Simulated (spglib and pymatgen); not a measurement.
Space group C2/m (No. 12); a = 9.301 Å, b = 6.630 Å, c = 7.935 Å, α = γ = 90.00°, β = 117.61°

| atom | site | symmetry | x | y | z |
|---|---|---|---|---|---|
| Co | 2b | 2/m | 0.0000 | 0.5000 | 0.0000 |
| Co | 4i | m | 0.1918 | 0.0000 | 0.1805 |
| C | 4i | m | 0.0430 | 0.5000 | 0.4359 |
| Se | 4i | m | 0.1591 | 0.0000 | 0.7423 |
| O | 4i | m | 0.3039 | 0.0000 | 0.4814 |
| O | 4i | m | 0.0588 | 0.0000 | 0.8785 |
| O | 4i | m | 0.4491 | 0.0000 | 0.2569 |
| O | 8j | 1 | 0.1946 | 0.3116 | 0.1525 |

Q: Which reflections appear in the electron diffraction pattern down [011]?

A: one of each Friedel pair, out to 0.73 1/Å (kinematic intensities, thin crystal, no double diffraction; above 0.5 % of the strongest):

| hkl | g (1/Å) | d (Å) | I (%) |
|---|---|---|---|
| 200 | 0.243 | 4.121 | 18 |
| 1 -1 1 | 0.271 | 3.684 | 15 |
| 3 1 -1 | 0.357 | 2.801 | 32 |
| 2 2 -2 | 0.408 | 2.448 | 16 |
| 0 2 -2 | 0.415 | 2.412 | 14 |
| 400 | 0.485 | 2.061 | 2.7 |
| 4 2 -2 | 0.529 | 1.892 | 1.2 |
| 2 -2 2 | 0.543 | 1.842 | 12 |
| 5 1 -1 | 0.575 | 1.738 | 12 |
| 1 3 -3 | 0.595 | 1.682 | 1.3 |
| 3 3 -3 | 0.613 | 1.632 | 1.1 |
| 1 -3 3 | 0.670 | 1.492 | 26 |
| 5 -1 1 | 0.701 | 1.427 | 4.6 |
| 6 2 -2 | 0.714 | 1.400 | 6.1 |
| 5 3 -3 | 0.718 | 1.394 | 100 |
| 600 | 0.728 | 1.374 | 39 |

Coordinates from mp-552260 of the Materials Project (computed, not measured). Worked out with spglib and pymatgen to 0.01 Å.
